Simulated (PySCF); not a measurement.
Gas-phase reaction: Si(CH3)4 + 5 N = SiN + 4 CH2NH

Energies from PySCF (xtb for GFN2), thermal terms from the rigid-rotor harmonic-oscillator model, ideal gas at 1 bar. † marks an energy on the PBE0/def2-TZVP geometry and frequencies; other levels use their own. Open shells (unrestricted): N (multiplicity 4), SiN (multiplicity 2); the rest are closed-shell singlets. GFN2 has no spin-polarisation term. CH2NH: computed as isolated molecules; such fragments, hydroxides, amides, oligomers or adducts are transient or little studied in the gas. The harmonic model lacks anharmonicity and excited electronic states, which grow with temperature; levels with a mode under 35 cm⁻¹ are left out. Internal rotation in Si(CH3)4 is treated as a harmonic vibration of one conformer, which makes the entropy rough.

ΔH° and ΔS° at 298 K: GFN2-xTB -3294 kJ, -15 J/K; PBE/def2-TZVP† -1542 kJ, 1 J/K; PBE0/def2-SVP† -1279 kJ, 1 J/K; PBE0/def2-TZVP -1295 kJ, 1 J/K; r2SCAN/def2-TZVP† -1239 kJ, 1 J/K.

**Question.** With the heat capacities included, give log10 K (1 bar) at 1000, 1200, 1600, 2000, 2500 K from GFN2-xTB, PBE/def2-TZVP†, PBE0/def2-SVP†, PBE0/def2-TZVP, r2SCAN/def2-TZVP†.

**Answer.** 
```json
[
 {"T (K)": "1000", "GFN2-xTB": "169.6", "PBE/def2-TZVP†": "78.7", "PBE0/def2-SVP†": "64.9", "PBE0/def2-TZVP": "65.8", "r2SCAN/def2-TZVP†": "62.9"},
 {"T (K)": "1200", "GFN2-xTB": "140.5", "PBE/def2-TZVP†": "64.8", "PBE0/def2-SVP†": "53.4", "PBE0/def2-TZVP": "54.0", "r2SCAN/def2-TZVP†": "51.6"},
 {"T (K)": "1600", "GFN2-xTB": "104.0", "PBE/def2-TZVP†": "47.3", "PBE0/def2-SVP†": "38.7", "PBE0/def2-TZVP": "39.2", "r2SCAN/def2-TZVP†": "37.4"},
 {"T (K)": "2000", "GFN2-xTB": "81.9", "PBE/def2-TZVP†": "36.6", "PBE0/def2-SVP†": "29.7", "PBE0/def2-TZVP": "30.2", "r2SCAN/def2-TZVP†": "28.7"},
 {"T (K)": "2500", "GFN2-xTB": "64.2", "PBE/def2-TZVP†": "28.0", "PBE0/def2-SVP†": "22.5", "PBE0/def2-TZVP": "22.8", "r2SCAN/def2-TZVP†": "21.7"}
]
```
